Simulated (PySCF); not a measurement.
Gas-phase reaction: 3 H2Te + 2 C3H8 → 3 Te(CH3)2 + 2 H2

Method: PySCF energies plus ideal-gas RRHO corrections (1 bar). † marks an energy on the PBE0/def2-TZVP geometry and frequencies; other levels use their own. MP2 and CCSD(T) freeze the core. All species are closed-shell singlets. Te: scalar-relativistic def2 core potential, no spin-orbit coupling. MP2 isn't extrapolated to the basis-set limit; its ΔH°(298 K) is 168.6 kJ in def2-SVP and 54.0 kJ in def2-TZVPP. CCSD(T) isn't extrapolated to the basis-set limit; its ΔH°(298 K) is 197.5 kJ in def2-SVP and 89.6 kJ in def2-TZVPP. The harmonic model lacks anharmonicity and excited electronic states, which grow with temperature; levels with a mode under 35 cm⁻¹ are left out. Internal rotation in C3H8 is treated as a harmonic vibration of one conformer, which makes the entropy rough. Soft modes under 120 cm⁻¹ make the harmonic entropy rough for Te(CH3)2.

ΔH° and ΔS° at 298 K: BLYP/def2-TZVP† 88 kJ, -18 J/K; CCSD(T)/def2-SVP† 198 kJ, -18 J/K; MP2/def2-SVP† 169 kJ, -18 J/K; PBE0/def2-QZVP† 103 kJ, -18 J/K; PBE0/def2-TZVP 106 kJ, -18 J/K; ωB97M-V/def2-TZVP† 97 kJ, -18 J/K.

Task: With the heat capacities included, give log10 K (1 bar) at 500, 600, 1200, 1800, 2500 K from BLYP/def2-TZVP†, CCSD(T)/def2-SVP†, MP2/def2-SVP†, PBE0/def2-QZVP†, PBE0/def2-TZVP, ωB97M-V/def2-TZVP†.

Result: 
```tsv
T (K)	BLYP/def2-TZVP†	CCSD(T)/def2-SVP†	MP2/def2-SVP†	PBE0/def2-QZVP†	PBE0/def2-TZVP	ωB97M-V/def2-TZVP†
500	-9.8	-21.3	-18.2	-11.4	-11.7	-10.8
600	-8.1	-17.6	-15.1	-9.4	-9.7	-8.9
1200	-3.4	-8.1	-6.9	-4.0	-4.2	-3.8
1800	-1.7	-4.9	-4.0	-2.1	-2.2	-2.0
2500	-0.7	-3.0	-2.4	-1.0	-1.1	-0.9
```
